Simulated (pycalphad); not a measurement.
All values are pycalphad results on the COST 507 light-alloy database (1999) (1 atm), not direct measurements. The data set is of 1999 and partly superseded. Amounts are mole fractions of atoms.

Q: Give the equilibrium state of Al-1.772Mn-2.49Fe (wt.%) at 875 K.

A: 
```
T = 875.00 K, P = 101325 Pa, N = 1 mol of atoms
G = -36499 J/mol, H = 13524 J/mol, S = 57.17 J/(mol K)  (SER reference)
chemical potentials (J/mol): Al -34412, Mn -126909, Fe -137140
phase             fraction      x(Al)      x(Mn)      x(Fe)
FCC_A1              0.8654     0.9989   0.000974   0.000109
AL6MN               0.1237     0.8571     0.0630     0.0798
AL13FE4             0.0110     0.7631     0.0237     0.2132
```

Q: Give the equilibrium state of Al-1.772Mn-2.49Fe (wt.%) at 650 K.

A: 
```
T = 650.00 K, P = 101325 Pa, N = 1 mol of atoms
G = -24637 J/mol, H = 6605 J/mol, S = 48.06 J/(mol K)  (SER reference)
chemical potentials (J/mol): Al -22376, Mn -126155, Fe -131095
phase             fraction      x(Al)      x(Mn)      x(Fe)
FCC_A1              0.8517     1.0000   1.97e-05    2.5e-06
AL6MN               0.1483     0.8571     0.0599     0.0829
```

Database names, with the compositions (at.%) that they take in these runs: AL13FE4: Al 76 Fe 20-22 Mn 2-4; AL6MN: Al 86 Fe 7 Mn 6. FCC_A1 is fcc.
